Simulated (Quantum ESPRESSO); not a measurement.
# Complex bands of TlSrI3 (cubic perovskite type) under compression and tension, part 2 of 4

How does squeezing or stretching TlSrI3 (cubic perovskite type) change its quality as a tunnel barrier?

Quantum ESPRESSO 7.5; plane-wave DFT, PBE, GBRV ultrasoft pseudopotentials.

So far: The starting structure; Ground state, a = 6.005 Å.

The structure was built from a prototype and need not be the compound's stable phase.

### 3. Complex bands with pwcond.x, a = 6.005 Å

Level of this step: complex band structure by pwcond; plane-wave DFT, PBE, GBRV ultrasoft pseudopotentials (Quantum ESPRESSO).

ikind = 0 solves one period of the crystal for all kz, real and complex, at each energy and k across. ewind and epsproj trim the two-dimensional plane-wave basis; nz1 sets the subslabs.

a0.cbs.in reads:

```
&inputcond
  outdir = './out'
  prefixl = 'a0.scf'
  band_file = 'a0.cbs'
  ikind = 0
  ewind = 4.0
  epsproj = 1e-05
  nz1 = 7
  energy0 = 5.0
  denergy = -0.2
/
3
  0.00000000 0.00000000 1.00000000
  0.50000000 0.00000000 1.00000000
  0.50000000 0.50000000 1.00000000
31
```

Launch:

```bash
OMP_NUM_THREADS=1 mpirun -n 4 pwcond.x -in a0.cbs.in > a0.cbs.out
```

The program printed:

```text
[banner, memory and clock lines left out]
Program PWCOND v.7.5 starts

          URL

     ./out/a0.scf.save/

     IMPORTANT: XC functional enforced from input :
     Exchange-correlation= PBE
                           (   1   4   3   4   0   0   0)
     Any further DFT definition will be discarded
     Please, verify this is what you really want

     Check: negative core charge=   -0.000004

     negative rho (up, down):  1.148E-01 0.000E+00
     Reading collected, re-writing distributed wavefunctions

===== INPUT FILE containing the left lead =====

     GEOMETRY:

     lattice parameter (alat)  =      11.3478  a.u.
     the volume                =    1461.2874 (a.u.)^3
     the cross section         =     128.7727 (a.u.)^2
     l of the unit cell        =       1.0000 (alat)
     number of atoms/cell      =            5
     number of atomic types    =            3

     crystal axes: (cart. coord. in units of alat)
               a(1) = (  1.0000  0.0000  0.0000 )
               a(2) = (  0.0000  1.0000  0.0000 )
               a(3) = (  0.0000  0.0000  1.0000 )

   Cartesian axes

     site n.     atom                  positions (alat units)
          1        Tl     tau(  1)=(  0.0000  0.0000  1.0000  )
          2        I      tau(  2)=(  0.5000  0.5000  1.0000  )
          3        Sr     tau(  3)=(  0.5000  0.5000  0.5000  )
          4        I      tau(  4)=(  0.5000  0.0000  0.5000  )
          5        I      tau(  5)=(  0.0000  0.5000  0.5000  )

     nr1s                      =           45
     nr2s                      =           45
     nr3s                      =           45
     nr1sx                     =           45
     nr2sx                     =           45
     nr3sx                     =           45
     nr1                       =           54
     nr2                       =           54
     nr3                       =           54
     nr1x                      =           54
     nr2x                      =           54
     nr3x                      =           54

 _______________________________
  Radii of nonlocal spheres:

     type       ibeta     ang. mom.          radius (alat units)
       Tl         1         0                    0.2073
       Tl         2         0                    0.2073
       Tl         3         1                    0.2073
       Tl         4         1                    0.2073
       Tl         5         2                    0.2073
       Tl         6         2                    0.2073
       I          1         0                    0.2178
       I          2         0                    0.2178
       I          3         1                    0.2178
       I          4         1                    0.2178
       I          5         2                    0.2178
       I          6         2                    0.2178
       Sr         1         0                    0.1500
       Sr         2         0                    0.1500
       Sr         3         1                    0.1500
       Sr         4         1                    0.1500
       Sr         5         2                    0.1500
       Sr         6         2                    0.1500
----- General information -----

----- Complex band structure calculation -----

     nrx                       =           45
     nry                       =           45
     nz1                       =            7

     energy0               =         5.0E+00
     denergy               =        -2.0E-01
     nenergy               =         31
     ecut2d                =         4.0E+01
     ewind                 =         4.0E+00
     epsproj               =         1.0E-05

     number of k_|| points=    3
                       cryst. coord.
        k(    1) = (   0.0000000   0.0000000), wk =   0.3333333
        k(    2) = (   0.5000000   0.0000000), wk =   0.3333333
        k(    3) = (   0.5000000   0.5000000), wk =   0.3333333
----- Information about left lead -----

     nocros                   =           36
     noins                    =           54
     norb                     =          126
     norbf                    =          126
     nrz                      =           45

      iorb      type   ibeta   ang. mom.   m       position (alat)
        1        1       1        0        1   taunew(   1)=(  0.0000  0.0000  0.0000)
        2        1       2        0        1   taunew(   2)=(  0.0000  0.0000  0.0000)
        3        1       3        1        1   taunew(   3)=(  0.0000  0.0000  0.0000)
        4        1       3        1        2   taunew(   4)=(  0.0000  0.0000  0.0000)
        5        1       3        1        3   taunew(   5)=(  0.0000  0.0000  0.0000)
        6        1       4        1        1   taunew(   6)=(  0.0000  0.0000  0.0000)
        7        1       4        1        2   taunew(   7)=(  0.0000  0.0000  0.0000)
        8        1       4        1        3   taunew(   8)=(  0.0000  0.0000  0.0000)
        9        1       5        2        1   taunew(   9)=(  0.0000  0.0000  0.0000)
       10        1       5        2        2   taunew(  10)=(  0.0000  0.0000  0.0000)
       11        1       5        2        3   taunew(  11)=(  0.0000  0.0000  0.0000)
       12        1       5        2        4   taunew(  12)=(  0.0000  0.0000  0.0000)
       13        1       5        2        5   taunew(  13)=(  0.0000  0.0000  0.0000)
       14        1       6        2        1   taunew(  14)=(  0.0000  0.0000  0.0000)
       15        1       6        2        2   taunew(  15)=(  0.0000  0.0000  0.0000)
       16        1       6        2        3   taunew(  16)=(  0.0000  0.0000  0.0000)
       17        1       6        2        4   taunew(  17)=(  0.0000  0.0000  0.0000)
       18        1       6        2        5   taunew(  18)=(  0.0000  0.0000  0.0000)
       19        2       1        0        1   taunew(  19)=(  0.5000  0.5000  0.0000)
       20        2       2        0        1   taunew(  20)=(  0.5000  0.5000  0.0000)
       21        2       3        1        1   taunew(  21)=(  0.5000  0.5000  0.0000)
       22        2       3        1        2   taunew(  22)=(  0.5000  0.5000  0.0000)
       23        2       3        1        3   taunew(  23)=(  0.5000  0.5000  0.0000)
       24        2       4        1        1   taunew(  24)=(  0.5000  0.5000  0.0000)
       25        2       4        1        2   taunew(  25)=(  0.5000  0.5000  0.0000)
       26        2       4        1        3   taunew(  26)=(  0.5000  0.5000  0.0000)
       27        2       5        2        1   taunew(  27)=(  0.5000  0.5000  0.0000)
       28        2       5        2        2   taunew(  28)=(  0.5000  0.5000  0.0000)
[...]
57        2       3        1        1   taunew(  57)=(  0.5000  0.0000  0.5000)
       58        2       3        1        2   taunew(  58)=(  0.5000  0.0000  0.5000)
       59        2       3        1        3   taunew(  59)=(  0.5000  0.0000  0.5000)
       60        2       4        1        1   taunew(  60)=(  0.5000  0.0000  0.5000)
       61        2       4        1        2   taunew(  61)=(  0.5000  0.0000  0.5000)
       62        2       4        1        3   taunew(  62)=(  0.5000  0.0000  0.5000)
       63        2       5        2        1   taunew(  63)=(  0.5000  0.0000  0.5000)
       64        2       5        2        2   taunew(  64)=(  0.5000  0.0000  0.5000)
       65        2       5        2        3   taunew(  65)=(  0.5000  0.0000  0.5000)
       66        2       5        2        4   taunew(  66)=(  0.5000  0.0000  0.5000)
       67        2       5        2        5   taunew(  67)=(  0.5000  0.0000  0.5000)
       68        2       6        2        1   taunew(  68)=(  0.5000  0.0000  0.5000)
       69        2       6        2        2   taunew(  69)=(  0.5000  0.0000  0.5000)
       70        2       6        2        3   taunew(  70)=(  0.5000  0.0000  0.5000)
       71        2       6        2        4   taunew(  71)=(  0.5000  0.0000  0.5000)
       72        2       6        2        5   taunew(  72)=(  0.5000  0.0000  0.5000)
       73        2       1        0        1   taunew(  73)=(  0.0000  0.5000  0.5000)
       74        2       2        0        1   taunew(  74)=(  0.0000  0.5000  0.5000)
       75        2       3        1        1   taunew(  75)=(  0.0000  0.5000  0.5000)
       76        2       3        1        2   taunew(  76)=(  0.0000  0.5000  0.5000)
       77        2       3        1        3   taunew(  77)=(  0.0000  0.5000  0.5000)
       78        2       4        1        1   taunew(  78)=(  0.0000  0.5000  0.5000)
       79        2       4        1        2   taunew(  79)=(  0.0000  0.5000  0.5000)
       80        2       4        1        3   taunew(  80)=(  0.0000  0.5000  0.5000)
       81        2       5        2        1   taunew(  81)=(  0.0000  0.5000  0.5000)
       82        2       5        2        2   taunew(  82)=(  0.0000  0.5000  0.5000)
       83        2       5        2        3   taunew(  83)=(  0.0000  0.5000  0.5000)
       84        2       5        2        4   taunew(  84)=(  0.0000  0.5000  0.5000)
       85        2       5        2        5   taunew(  85)=(  0.0000  0.5000  0.5000)
       86        2       6        2        1   taunew(  86)=(  0.0000  0.5000  0.5000)
       87        2       6        2        2   taunew(  87)=(  0.0000  0.5000  0.5000)
       88        2       6        2        3   taunew(  88)=(  0.0000  0.5000  0.5000)
       89        2       6        2        4   taunew(  89)=(  0.0000  0.5000  0.5000)
       90        2       6        2        5   taunew(  90)=(  0.0000  0.5000  0.5000)
       91        1       1        0        1   taunew(  91)=(  0.0000  0.0000  1.0000)
       92        1       2        0        1   taunew(  92)=(  0.0000  0.0000  1.0000)
       93        1       3        1        1   taunew(  93)=(  0.0000  0.0000  1.0000)
       94        1       3        1        2   taunew(  94)=(  0.0000  0.0000  1.0000)
       95        1       3        1        3   taunew(  95)=(  0.0000  0.0000  1.0000)
       96        1       4        1        1   taunew(  96)=(  0.0000  0.0000  1.0000)
       97        1       4        1        2   taunew(  97)=(  0.0000  0.0000  1.0000)
       98        1       4        1        3   taunew(  98)=(  0.0000  0.0000  1.0000)
       99        1       5        2        1   taunew(  99)=(  0.0000  0.0000  1.0000)
      100        1       5        2        2   taunew( 100)=(  0.0000  0.0000  1.0000)
      101        1       5        2        3   taunew( 101)=(  0.0000  0.0000  1.0000)
      102        1       5        2        4   taunew( 102)=(  0.0000  0.0000  1.0000)
      103        1       5        2        5   taunew( 103)=(  0.0000  0.0000  1.0000)
      104        1       6        2        1   taunew( 104)=(  0.0000  0.0000  1.0000)
      105        1       6        2        2   taunew( 105)=(  0.0000  0.0000  1.0000)
      106        1       6        2        3   taunew( 106)=(  0.0000  0.0000  1.0000)
      107        1       6        2        4   taunew( 107)=(  0.0000  0.0000  1.0000)
      108        1       6        2        5   taunew( 108)=(  0.0000  0.0000  1.0000)
      109        2       1        0        1   taunew( 109)=(  0.5000  0.5000  1.0000)
      110        2       2        0        1   taunew( 110)=(  0.5000  0.5000  1.0000)
      111        2       3        1        1   taunew( 111)=(  0.5000  0.5000  1.0000)
      112        2       3        1        2   taunew( 112)=(  0.5000  0.5000  1.0000)
      113        2       3        1        3   taunew( 113)=(  0.5000  0.5000  1.0000)
      114        2       4        1        1   taunew( 114)=(  0.5000  0.5000  1.0000)
      115        2       4        1        2   taunew( 115)=(  0.5000  0.5000  1.0000)
      116        2       4        1        3   taunew( 116)=(  0.5000  0.5000  1.0000)
      117        2       5        2        1   taunew( 117)=(  0.5000  0.5000  1.0000)
      118        2       5        2        2   taunew( 118)=(  0.5000  0.5000  1.0000)
      119        2       5        2        3   taunew( 119)=(  0.5000  0.5000  1.0000)
      120        2       5        2        4   taunew( 120)=(  0.5000  0.5000  1.0000)
      121        2       5        2        5   taunew( 121)=(  0.5000  0.5000  1.0000)
      122        2       6        2        1   taunew( 122)=(  0.5000  0.5000  1.0000)
      123        2       6        2        2   taunew( 123)=(  0.5000  0.5000  1.0000)
      124        2       6        2        3   taunew( 124)=(  0.5000  0.5000  1.0000)
      125        2       6        2        4   taunew( 125)=(  0.5000  0.5000  1.0000)
      126        2       6        2        5   taunew( 126)=(  0.5000  0.5000  1.0000)
 ngper, shell number =          421          56
 ngper, n2d =          421         262
---  E-Ef =    5.0000000  k =    0.0000000   0.0000000
---  ie =          1  ik =          1
 Nchannels of the left tip =            2
 Right moving states:
   k1(2pi/a)   k2(2pi/a)   E-Ef (eV)
   0.3064655   0.0000000   5.0000000
   0.3064655   0.0000000   5.0000000
 Left moving states:
   k1(2pi/a)   k2(2pi/a)   E-Ef (eV)
  -0.3064655   0.0000000   5.0000000
  -0.3064655   0.0000000   5.0000000

---  E-Ef =    4.8000000  k =    0.0000000   0.0000000
---  ie =          2  ik =          1
 Nchannels of the left tip =            2
 Right moving states:
   k1(2pi/a)   k2(2pi/a)   E-Ef (eV)
   0.2683728   0.0000000   4.8000000
   0.2683728   0.0000000   4.8000000
 Left moving states:
   k1(2pi/a)   k2(2pi/a)   E-Ef (eV)
  -0.2683728   0.0000000   4.8000000
  -0.2683728   0.0000000   4.8000000
[... further energies and points left out ...]
---  E-Ef =   -0.8000000  k =    0.5000000   0.5000000
---  ie =         30  ik =          3
 Nchannels of the left tip =            2
 Right moving states:
   k1(2pi/a)   k2(2pi/a)   E-Ef (eV)
   0.1175517   0.0000000  -0.8000000
   0.1175517   0.0000000  -0.8000000
 Left moving states:
   k1(2pi/a)   k2(2pi/a)   E-Ef (eV)
  -0.1175517   0.0000000  -0.8000000
  -0.1175517   0.0000000  -0.8000000

---  E-Ef =   -1.0000000  k =    0.5000000   0.5000000
---  ie =         31  ik =          3
 Nchannels of the left tip =            2
 Right moving states:
   k1(2pi/a)   k2(2pi/a)   E-Ef (eV)
   0.0621166   0.0000000  -1.0000000
   0.0621166   0.0000000  -1.0000000
 Left moving states:
   k1(2pi/a)   k2(2pi/a)   E-Ef (eV)
  -0.0621166   0.0000000  -1.0000000
  -0.0621166   0.0000000  -1.0000000

Note: The following floating-point exceptions are signalling: IEEE_UNDERFLOW_FLAG IEEE_DENORMAL
Note: The following floating-point exceptions are signalling: IEEE_UNDERFLOW_FLAG IEEE_DENORMAL
Note: The following floating-point exceptions are signalling: IEEE_UNDERFLOW_FLAG IEEE_DENORMAL
Note: The following floating-point exceptions are signalling: IEEE_UNDERFLOW_FLAG IEEE_DENORMAL
```

Wall time 4.7 min (4 MPI ranks of AMD EPYC 9R45, shared host); peak memory 0.56 GiB; 19 min of CPU time.

Read from the output:

| Quantity | Value |
| --- | --- |
| peak of the smallest κ at the zone centre | 0.265 Å⁻¹ |
| energy of the peak at the zone centre | 1.6 eV |
| peak of the smallest κ at (1/2, 0) | 0.261 Å⁻¹ |
| peak of the smallest κ at (1/2, 1/2) | 0.328 Å⁻¹ |

K across = (0, 0) in the cell's reciprocal vectors; values within 0.0025 1/Å of each other count once, columns are sorted by size at each energy, a dash where no further value was kept. Im kz of the slowest decaying states against energy, zero at the highest filled level of the SCF mesh:

```csv
energy (eV),decay 1 (Å⁻¹),decay 2 (Å⁻¹),decay 3 (Å⁻¹)
-1.00,0.146,0.256,0.655
-0.80,0.252,0.539,0.878
-0.40,0.18,0.335,0.36
-0.20,0.085,0.166,0.352
0.00,0.144,0.249,0.362
0.20,0.178,0.29,0.366
0.40,0.202,0.316,0.366
0.80,0.234,0.345,0.353
1.00,0.245,0.342,0.352
1.20,0.253,0.327,0.356
1.60,0.265,0.286,0.354
1.80,0.258,0.269,0.35
2.20,0.178,0.273,0.333
2.40,0.11,0.273,0.322
2.80,0.27,0.29,0.36
3.00,0.268,0.307,0.459
3.20,0.234,0.247,0.264
3.60,0.182,0.254,0.418
3.80,0.135,0.248,0.341
4.20,0.09,0.223,0.232
4.40,0.113,0.223,0.268
4.80,0.128,0.199,0.288
5.00,0.124,0.184,0.256
```

K across = (1/2, 0) in the cell's reciprocal vectors; values within 0.0025 1/Å of each other count once, columns are sorted by size at each energy, a dash where no further value was kept. Table of Im kz of the slowest decaying states by energy, zero at the highest filled level of the SCF mesh:

```
energy (eV)  decay 1 (Å⁻¹)  decay 2 (Å⁻¹)  decay 3 (Å⁻¹)
      -1.00           0.06          0.317          0.336
      -0.80          0.201          0.345           0.42
      -0.40          0.357          0.377          0.487
      -0.20          0.121          0.179          0.386
       0.00          0.033          0.167          0.246
       0.20           0.19          0.197          0.287
       0.40          0.218          0.263          0.316
       0.80          0.246          0.348          0.365
       1.00          0.254          0.357          0.369
       1.20          0.259          0.358          0.362
       1.60          0.257          0.332          0.362
       1.80          0.245          0.321          0.357
       2.20          0.182          0.307          0.326
       2.40          0.115          0.277          0.303
       2.80          0.073          0.296            0.3
       3.00          0.281          0.292          0.412
       3.20          0.257          0.287           0.36
       3.60          0.136          0.152          0.194
       3.80          0.148          0.192          0.211
       4.20          0.252          0.258          0.273
       4.40          0.241          0.282          0.291
       4.80          0.216          0.315          0.319
       5.00          0.201          0.326          0.337
```

K across = (1/2, 1/2) in the cell's reciprocal vectors; values within 0.0025 1/Å of each other count once, columns are sorted by size at each energy, a dash where no further value was kept. The Im kz of the slowest decaying states by energy, zero at the highest filled level of the SCF mesh:

| energy (eV) | decay 1 (Å⁻¹) | decay 2 (Å⁻¹) | decay 3 (Å⁻¹) |
| --- | --- | --- | --- |
| -1.00 | 0.091 | 0.304 | 0.873 |
| -0.80 | 0.168 | 0.326 | 0.85 |
| -0.60 | 0.209 | 0.341 | 0.826 |
| -0.40 | 0.238 | 0.352 | 0.801 |
| -0.20 | 0.259 | 0.36 | 0.773 |
| 0.00 | 0.015 | 0.135 | 0.276 |
| 0.20 | 0.19 | 0.289 | 0.367 |
| 0.40 | 0.271 | 0.3 | 0.366 |
| 0.60 | 0.308 | 0.339 | 0.363 |
| 0.80 | 0.315 | 0.358 | 0.421 |
| 1.00 | 0.321 | 0.351 | 0.489 |
| 1.20 | 0.325 | 0.341 | 0.487 |
| 1.40 | 0.328 | 0.482 | 0.823 |
| 1.60 | 0.313 | 0.33 | 0.475 |
| 1.80 | 0.294 | 0.331 | 0.466 |
| 2.20 | 0.243 | 0.331 | 0.44 |
| 2.40 | 0.206 | 0.329 | 0.423 |
| 2.60 | 0.154 | 0.327 | 0.402 |
| 2.80 | 0.054 | 0.324 | 0.377 |
| 3.00 | 0.32 | 0.344 | 0.695 |
| 3.20 | 0.299 | 0.316 | 0.674 |
| 3.40 | 0.142 | 0.275 | 0.311 |
| 3.60 | 0.304 | 0.351 | 0.631 |
| 3.80 | 0.297 | 0.371 | 0.607 |
| 4.00 | 0.091 | 0.101 | 0.289 |
| 4.20 | 0.15 | 0.156 | 0.28 |
| 4.40 | 0.182 | 0.185 | 0.27 |
| 4.60 | 0.196 | 0.208 | 0.258 |
| 4.80 | 0.201 | 0.225 | 0.245 |
| 5.00 | 0.201 | 0.23 | 0.235 |

(Continued in part 3 of 4.)

[Logs are printed without paths, hosts, clocks, repeated set-up lines and the standing remarks that a program may print on its own settings, such as how far it seeks lower states.]

[Hosts, paths, dates, database ids (printed as entryN), source tags and the programs' standing remarks are cut or masked in the printed files.]

[Maps of the electrostatic potential energy from the unnamed code leave out the sawtooth potential of an applied field or a dipole correction, so their vacuum need not be flat; planar profiles and work functions include it.]
